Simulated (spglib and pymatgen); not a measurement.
**DyVSb₃ in Pbcm**

Space group Pbcm (No. 57); a = 12.7536 Å, b = 6.1514 Å, c = 6.1828 Å, α = 90.00°, β = 90.00°, γ = 90.00°

```tsv
atom	site	symmetry	x	y	z
Dy	4d	..m	0.6863	0.4960	0.2500
V	4c	2..	0.0988	0.2500	0.0000
Sb	4d	..m	0.0666	0.8912	0.2500
Sb	4d	..m	0.2282	0.5074	0.2500
Sb	4c	2..	0.4974	0.2500	0.0000
```

Q: List all atoms of the conventional cell.

A: 20 atoms, in fractional coordinates:

```json
[
 {"atom": "Dy", "x": "0.3137", "y": "0.5040", "z": "0.7500"},
 {"atom": "Dy", "x": "0.3137", "y": "0.9960", "z": "0.2500"},
 {"atom": "Dy", "x": "0.6863", "y": "0.0040", "z": "0.7500"},
 {"atom": "Dy", "x": "0.6863", "y": "0.4960", "z": "0.2500"},
 {"atom": "V", "x": "0.0988", "y": "0.2500", "z": "0.0000"},
 {"atom": "V", "x": "0.0988", "y": "0.2500", "z": "0.5000"},
 {"atom": "V", "x": "0.9012", "y": "0.7500", "z": "0.0000"},
 {"atom": "V", "x": "0.9012", "y": "0.7500", "z": "0.5000"},
 {"atom": "Sb", "x": "0.0666", "y": "0.6088", "z": "0.7500"},
 {"atom": "Sb", "x": "0.0666", "y": "0.8912", "z": "0.2500"},
 {"atom": "Sb", "x": "0.9334", "y": "0.1088", "z": "0.7500"},
 {"atom": "Sb", "x": "0.9334", "y": "0.3912", "z": "0.2500"},
 {"atom": "Sb", "x": "0.2282", "y": "0.5074", "z": "0.2500"},
 {"atom": "Sb", "x": "0.2282", "y": "0.9926", "z": "0.7500"},
 {"atom": "Sb", "x": "0.7718", "y": "0.0074", "z": "0.2500"},
 {"atom": "Sb", "x": "0.7718", "y": "0.4926", "z": "0.7500"},
 {"atom": "Sb", "x": "0.4974", "y": "0.2500", "z": "0.0000"},
 {"atom": "Sb", "x": "0.4974", "y": "0.2500", "z": "0.5000"},
 {"atom": "Sb", "x": "0.5026", "y": "0.7500", "z": "0.0000"},
 {"atom": "Sb", "x": "0.5026", "y": "0.7500", "z": "0.5000"}
]
```

The structure is the DFT-relaxed one (GGA, GGA+U or r2SCAN) of Materials Project entry mp-1181506. Analysis: spglib and pymatgen, 0.01 Å.
